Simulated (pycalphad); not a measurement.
**Phase fractions of Al-10.42Fe (wt.%)**

CALPHAD calculation (pycalphad, COST 507 light-alloy database (1999)), 1 atm. The database dates from 1999; later assessments differ in places, in temperatures and in the compounds included. Phase fractions are per mole of atoms.

```
T (K)  liquid  AL13FE4    fcc
-----  ------  -------  -----
1175    1.000        -      -
1125    0.936    0.064      -
1075    0.887    0.113      -
1025    0.851    0.149      -
975         ?        ?      -
925         -    0.224  0.776
875         -    0.224  0.776
825         -    0.225  0.775
775         -    0.225  0.775
725         -    0.225  0.775
675         -    0.226  0.774
625         -    0.226  0.774
575         -    0.226  0.774
525         -    0.226  0.774
```

Task: Some entries are withheld; supply them.

Result: 
- 975, liquid: 0.824
- 975, AL13FE4: 0.176

Database names, with the compositions (at.%) that they take in these runs: AL13FE4: Al 76 Fe 24.
